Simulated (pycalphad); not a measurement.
All values are pycalphad results on the COST 507 light-alloy database (1999) (1 atm), not direct measurements. No gas phase is included, though pure Zn would boil below 1177 °C. The database dates from 1999; later assessments differ in places, in temperatures and in the compounds included. Kinetics are ignored, which matters at the lower temperatures.

Molar enthalpy of Cu-58.79Zn (wt.%) in equilibrium (SER reference):

```csv
T (°C),H (kJ/mol),phases
1177,33.35,LIQUID
1127,31.78,LIQUID
1077,30.21,LIQUID
1027,28.65,LIQUID
977,27.09,LIQUID
927,25.55,LIQUID
877,24.01,LIQUID
827,12.60,CUZN_GAMMA + BCC_A2
777,10.85,CUZN_GAMMA
727,9.22,CUZN_GAMMA
677,7.59,CUZN_GAMMA
627,5.99,CUZN_GAMMA
577,4.40,CUZN_GAMMA
527,2.84,CUZN_GAMMA
477,1.32,CUZN_GAMMA
427,-0.18,CUZN_GAMMA
377,-1.63,CUZN_GAMMA
327,-3.04,CUZN_GAMMA
277,-4.43,CUZN_GAMMA + BCC_B2
227,-6.01,CUZN_GAMMA + BCC_B2
177,-7.57,CUZN_GAMMA + BCC_B2
127,-9.06,CUZN_GAMMA + BCC_B2
77,-10.46,CUZN_GAMMA + BCC_B2
```

Cooling from 877 °C to 827 °C, across the freezing range, releases 11.4 kJ/mol, or 177 J/g. The slope is 31 J/(mol K) in the liquid and 35 J/(mol K) just below the solidus, where it includes any heat of precipitation. Liquidus 839 °C, solidus 835 °C. Changes were sought between steps of 50 K, so a narrower field can be missed.

Database names, with the compositions (at.%) that they take in these runs: CUZN_GAMMA: Zn 58-61 Cu 39-42. BCC_A2 is bcc; BCC_B2 is ordered bcc (B2).
